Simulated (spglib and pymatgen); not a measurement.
KLaGeS4: monoclinic, a = 6.7189 Å, b = 6.7422 Å, c = 8.7269 Å, α = 90.00°, β = 107.58°, γ = 90.00°.

Task: Give the spacings of the planes (1 -2 2) and (130) and the angle between them.

Result: d(1 -2 2) = 2.277 Å, d(130) = 2.121 Å, angle between normals 117.7°; both lie in the zone [-6 2 5].

Task: Compute d for (1 0 -1) and (211) and their interplanar angle.

Result: d(1 0 -1) = 6.032 Å, d(211) = 2.527 Å, angle between normals 64.1°; both lie in the zone [1 -3 1].

Task: Give the spacings of the planes (112) and (302) and the angle between them.

Result: d(112) = 2.808 Å, d(302) = 1.702 Å, angle between normals 32.6°; both lie in the zone [2 4 -3].

The structure is the DFT-relaxed one (GGA, GGA+U or r2SCAN) of Materials Project entry mp-559043. Analysis: spglib and pymatgen, 0.01 Å.
